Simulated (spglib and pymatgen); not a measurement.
# La3CuSiSe7 in P6₃

Space group P6₃ (No. 173); a = 10.785 Å, b = 10.785 Å, c = 6.155 Å, α = 90.00°, β = 90.00°, γ = 120.00°

```json
[
 {"atom": "La", "site": "6c", "symmetry": "1", "x": "0.3555", "y": "0.2289", "z": "0.2368"},
 {"atom": "Si", "site": "2b", "symmetry": "3..", "x": "0.3333", "y": "0.6667", "z": "0.3246"},
 {"atom": "Cu", "site": "2a", "symmetry": "3..", "x": "0.0000", "y": "0.0000", "z": "0.1956"},
 {"atom": "Se", "site": "6c", "symmetry": "1", "x": "0.0895", "y": "0.2523", "z": "0.2189"},
 {"atom": "Se", "site": "6c", "symmetry": "1", "x": "0.1084", "y": "0.5852", "z": "0.4699"},
 {"atom": "Se", "site": "2b", "symmetry": "3..", "x": "0.6667", "y": "0.3333", "z": "0.4555"}
]
```

Expand the sites to the full conventional cell.

24 atoms, in fractional coordinates:

| atom | x | y | z |
|---|---|---|---|
| La | 0.1266 | 0.3555 | 0.7368 |
| La | 0.2289 | 0.8734 | 0.7368 |
| La | 0.3555 | 0.2289 | 0.2368 |
| La | 0.6445 | 0.7711 | 0.7368 |
| La | 0.7711 | 0.1266 | 0.2368 |
| La | 0.8734 | 0.6445 | 0.2368 |
| Si | 0.3333 | 0.6667 | 0.3246 |
| Si | 0.6667 | 0.3333 | 0.8246 |
| Cu | 0.0000 | 0.0000 | 0.1956 |
| Cu | 0.0000 | 0.0000 | 0.6956 |
| Se | 0.0895 | 0.2523 | 0.2189 |
| Se | 0.1628 | 0.9105 | 0.2189 |
| Se | 0.2523 | 0.1628 | 0.7189 |
| Se | 0.7477 | 0.8372 | 0.2189 |
| Se | 0.8372 | 0.0895 | 0.7189 |
| Se | 0.9105 | 0.7477 | 0.7189 |
| Se | 0.1084 | 0.5852 | 0.4699 |
| Se | 0.4148 | 0.5232 | 0.4699 |
| Se | 0.4768 | 0.8916 | 0.4699 |
| Se | 0.5232 | 0.1084 | 0.9699 |
| Se | 0.5852 | 0.4768 | 0.9699 |
| Se | 0.8916 | 0.4148 | 0.9699 |
| Se | 0.3333 | 0.6667 | 0.9555 |
| Se | 0.6667 | 0.3333 | 0.4555 |

Structure: Materials Project mp-568082, relaxed with DFT. Worked out with spglib and pymatgen to 0.01 Å.
